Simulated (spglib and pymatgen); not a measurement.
## NbCl4: one structure

This cell was written in a non-standard basis with a shifted origin.

```
NbCl4
1.0
   11.63156    -3.43106    -6.31624
    6.10878    -3.43106     0.00000
   -6.10878    -3.43106     0.00000
Cl Nb
8 2
Direct
  0.24141   0.30145   0.54461
  0.69369   0.89995   0.00529
  0.57449   0.07880   0.43418
  0.21849   0.85144   0.01754
  0.69369   0.38849   0.49383
  0.09929   0.03029   0.44643
  0.55157   0.62879   0.90711
  0.09929   0.54175   0.95789
  0.39649   0.24592   0.00666
  0.39649   0.68432   0.44506
```

Question: Find the space group, the conventional cell and the occupied Wyckoff positions.

Answer: Monoclinic, point group 2/m, Pearson symbol mS20; the primitive cell holds 10 atoms. Sites, in one of the equivalent choices of origin:

Space group C2/m (No. 12); a = 12.2176 Å, b = 6.8621 Å, c = 8.3902 Å, α = γ = 90.00°, β = 131.17°

| atom | site | symmetry | x | y | z |
|---|---|---|---|---|---|
| Nb | 4g | 2 | 0.0000 | 0.2192 | 0.0000 |
| Cl | 4i | m | 0.1813 | 0.5000 | 0.1551 |
| Cl | 4i | m | 0.2083 | 0.0000 | 0.1780 |
| Cl | 8j | 1 | 0.0237 | 0.2443 | 0.2972 |

Structure: Materials Project mp-31040, relaxed with DFT. Worked out with spglib and pymatgen to 0.01 Å.
